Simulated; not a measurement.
**Fe in Fd-3m**

Space group Fd-3m, origin choice 1 (No. 227); a = b = c = 4.8045 Å, α = β = γ = 90.00°

```tsv
atom	site	symmetry	x	y	z
Fe	8a	-43m	0.0000	0.0000	0.0000
```

Problem. List all atoms of the conventional cell.

Solution. 8 atoms, in fractional coordinates:

| atom | x | y | z |
|---|---|---|---|
| Fe | 0.0000 | 0.0000 | 0.0000 |
| Fe | 0.0000 | 0.5000 | 0.5000 |
| Fe | 0.2500 | 0.2500 | 0.2500 |
| Fe | 0.2500 | 0.7500 | 0.7500 |
| Fe | 0.5000 | 0.0000 | 0.5000 |
| Fe | 0.5000 | 0.5000 | 0.0000 |
| Fe | 0.7500 | 0.2500 | 0.7500 |
| Fe | 0.7500 | 0.7500 | 0.2500 |

Relaxed structure: PBEsol, not spin-polarised, no dispersion term. This is a model phase: the elements were set into a structure type, and it need not exist. Analysis: spglib and pymatgen, 0.01 Å.
